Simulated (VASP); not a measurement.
# How U changes CoGe, part 4 of 4

Wanted: how far the results for CoGe hang on the Hubbard correction. The start is a computed cell from the Materials Project.

VASP 6.6.1, plane waves and PAW; the level of theory is named at each step.

Still holding for the runs below: The magnetic state follows from one typed start and may not be the lowest.

So far, largest spin moment in the PAW sphere (μB): step 6 (series over U, start order fm, U 4) 1.09; step 7 (series over U, start order AFM, U 4) 0.86; step 8 (series over U, start order fm, U 4 (run 2)) 1.07.

## (11) Series over U, start order AFM, U 5

This step: LDA, DFT+U (Co d 5 eV), spin-polarised from an antiferromagnetic start; plane waves and PAW (Ge, Co) (VASP 6.6.1).

File INCAR:

```
SYSTEM = CoGe
PREC = Normal
ENCUT = 350
EDIFF = 1E-06
NELM = 150
ISMEAR = 0
SIGMA = 0.05
LREAL = .FALSE.
ALGO = Normal
GGA = CA
NBANDS = 40
ISPIN = 2
MAGMOM = 0 0 0 0 2 -2 2 -2
LDAU = .TRUE.
LDAUTYPE = 2
LDAUL = -1 2
LDAUU = 0 5
LDAUJ = 0 0
LDAUPRINT = 1
LASPH = .TRUE.
LMAXMIX = 4
LORBIT = 11
LWAVE = .FALSE.
LCHARG = .FALSE.
KPAR = 2
AMIX = 0.2
BMIX = 1E-04
AMIX_MAG = 0.8
BMIX_MAG = 1E-04
NEDOS = 1200
```

File POSCAR:

```
CoGe
1.0
    4.5794746600      0.0000000000      0.0000000000
    0.0000000000      4.5794746600      0.0000000000
    0.0000000000      0.0000000000      4.5794746600
Ge Co
4 4
Direct
    0.1601917900      0.3398082100      0.6601917900
    0.3398082100      0.6601917900      0.1601917900
    0.6601917900      0.1601917900      0.3398082100
    0.8398082100      0.8398082100      0.8398082100
    0.8631693800      0.6368306200      0.3631693800
    0.6368306200      0.3631693800      0.8631693800
    0.3631693800      0.8631693800      0.6368306200
    0.1368306200      0.1368306200      0.1368306200
```

File KPOINTS:

```
Automatic mesh
0
Gamma
4 4 4
0 0 0
```

The projector-augmented-wave data sets are Ge and Co (LDA family, release 64).

The run is started by

```sh
> mpirun -np 2 vasp_std
```

Output:

```text
[... set-up lines as in an earlier step ...]
 entering main loop
       N       E                     dE             d eps       ncg     rms          rms(c)
DAV:   1     0.312833745589E+03    0.31283E+03   -0.16631E+04  4320   0.109E+03
DAV:   2    -0.156332312154E+02   -0.32847E+03   -0.30967E+03  4384   0.280E+02
DAV:   4    -0.404665756606E+02   -0.46622E+00   -0.46478E+00  4888   0.130E+01
DAV:   5    -0.404778159755E+02   -0.11240E-01   -0.11239E-01  6352   0.173E+00    0.213E+01
[...]
DAV:  86    -0.387049960945E+02   -0.17844E-04   -0.23657E-05  2496   0.304E-02    0.392E-02
DAV:  87    -0.387050108856E+02   -0.14791E-04   -0.13043E-05  4048   0.207E-02    0.381E-02
DAV:  88    -0.387050103338E+02    0.55182E-06   -0.84504E-07  2256   0.862E-03
   1 F= -.38705010E+02 E0= -.38705003E+02  d E =-.152814E-04  mag=    -0.0000
```

Wall time 2 min (2 MPI ranks of Intel Xeon 6975P-C (Granite Rapids), shared host); peak memory 0.37 GiB.

From OUTCAR (step 11):

```text
  Total       -2.1141131     -3.6499050     -4.2454927      0.0000000      0.0000000      0.0000000
  in kB      -35.2688917    -60.8898866    -70.8258336      0.0000000      0.0000000      0.0000000
  external PRESSURE =     -55.6615373 kB  Pullay stress =       0.0000000 kB

 POSITION                                       TOTAL-FORCE (eV/Angst)
 -----------------------------------------------------------------------------------
      0.73359      1.55614      3.02333         0.040477     -0.007041     -0.059701
      1.55614      3.02333      0.73359        -0.040477      0.007041     -0.059701
      3.02333      0.73359      1.55614         0.040477      0.007041      0.059701
      3.84588      3.84588      3.84588        -0.040477     -0.007041      0.059701
      3.95286      2.91635      1.66312        -0.079892     -0.217592     -0.187459
      2.91635      1.66312      3.95286         0.079892      0.217592     -0.187459
      1.66312      3.95286      2.91635        -0.079892      0.217592      0.187459
      0.62661      0.62661      0.62661         0.079892     -0.217592      0.187459
 -----------------------------------------------------------------------------------
    total drift:                                0.000001      0.000001      0.000000

  FREE ENERGIE OF THE ION-ELECTRON SYSTEM (eV)
  ---------------------------------------------------
  free  energy   TOTEN  =       -38.7050103338 eV

  energy  without entropy=      -38.7049950524  energy(sigma->0) =      -38.70500269

 magnetization (x)
# of ion       s       p       d       tot
------------------------------------------
    1        0.000   0.019   0.001   0.020
    2       -0.000  -0.019  -0.001  -0.020
    3        0.000   0.019   0.001   0.020
    4       -0.000  -0.019  -0.001  -0.020
    5        0.005   0.000   1.133   1.138
    6       -0.005  -0.000  -1.133  -1.138
    7        0.005   0.000   1.133   1.138
    8       -0.005  -0.000  -1.133  -1.138
--------------------------------------------------
tot          0.000   0.000   0.000   0.000

[... 2 parts as in an earlier step ...]

[... 1 further part left out ...]
[key lines of the parts left out:]
E-fermi :   9.4191
```

Energy at zero smearing: -38.70500 eV.

The run ends at a pressure of -5.57 GPa, with forces up to 0.30 eV/Å.

## (12) Summary

This step: DFT+U series, LDA; plane waves and PAW (VASP 6.6.1).

This step runs nothing: it gathers the runs above.

Energies at different U are not comparable. U series, by row:

```
U (eV)  J (eV)  LDAUTYPE  start  energy (eV/atom)  mean moment (μB)  gap on the mesh (eV)  pressure (GPa)
     0       0         -     fm            -7.001                 0                     0          -5.774
     0       0         -    afm            -7.001                 0                     0          -5.854
     1       0         2     fm            -6.547                 0                     0          -7.509
     1       0         2    afm            -6.547                 0                     0          -7.572
     4       0         2     fm            -5.254             1.093                     0          -3.199
     4       0         2    afm             -5.23              0.86                0.3032          -8.185
     4     0.5         1     fm            -5.462             1.071                     0          -2.589
     4     0.5         1    afm            -5.443             0.762                0.1591          -8.242
     5       0         2     fm            -4.893              1.14                     0           -3.09
     5       0         2    afm            -4.838             1.138                0.2099          -5.566
```

## (13) Outcome

| Item | Value |
| --- | --- |
| U = 0 eV, J = 0 eV, fm start | mean size of the moments 0.00 μB |
| U = 0 eV, J = 0 eV, afm start | mean size of the moments 0.00 μB |
| U = 1 eV, J = 0 eV, fm start | mean size of the moments 0.00 μB |
| U = 1 eV, J = 0 eV, afm start | mean size of the moments 0.00 μB |
| U = 4 eV, J = 0 eV, fm start | mean size of the moments 1.09 μB |
| U = 4 eV, J = 0 eV, afm start | mean size of the moments 0.86 μB |
| U = 4 eV, J = 0.5 eV, fm start | mean size of the moments 1.07 μB |
| U = 4 eV, J = 0.5 eV, afm start | mean size of the moments 0.76 μB |
| U = 5 eV, J = 0 eV, fm start | mean size of the moments 1.14 μB |
| U = 5 eV, J = 0 eV, afm start | mean size of the moments 1.14 μB |

For the ferromagnetic start without J, from U = 0 to 5 eV the mean moment goes from 0.00 to 1.14 μB, the cell stays metallic, and the pressure goes from -5.8 to -3.1 GPa. A jump between neighbouring rows can also mean that the runs ended in different spin or orbital states. U acts inside the PAW spheres, so the same number means something else in a code with other projectors.

[Lines on the potential files, build, host, timing and source positions are cut from VASP's logs without a mark.]

[Logs are printed without paths, hosts, clocks, repeated set-up lines and the standing remarks that a program may print on its own settings, such as how far it seeks lower states.]

[Hosts, paths, dates, database ids (printed as entryN), source tags and the programs' standing remarks are cut or masked in the printed files.]

[In band tables of VASP the shares of atoms and orbitals are scaled to a sum of 1 inside the atoms' spheres.]

[Runs that stopped without an error message from VASP are left out.]
